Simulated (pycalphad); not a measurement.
**Effect of Al content in Zn-Al**

Source of the numbers: pycalphad with the COST 507 light-alloy database (1999); pressure 1 atm. The database dates from 1999; later assessments differ in places, in temperatures and in the compounds included. Phase fractions are per mole of atoms.

Task: One of these alloys has its liquidus at 512 °C, its solidus at 425 °C, and holds fcc 1.00 at 327 °C. Which?
A. Zn-5.433Al (wt.%)
B. Zn-11.78Al (wt.%)
C. Zn-28.31Al (wt.%)
D. Zn-53.18Al (wt.%)
E. Zn-19.29Al (wt.%)

Result: C, Zn-28.31Al (wt.%). The others: Zn-5.433Al (wt.%), liquidus 384, solidus 381; Zn-11.78Al (wt.%), liquidus 439, solidus 381; Zn-19.29Al (wt.%), liquidus 480, solidus 394; Zn-53.18Al (wt.%), liquidus 573, solidus 477
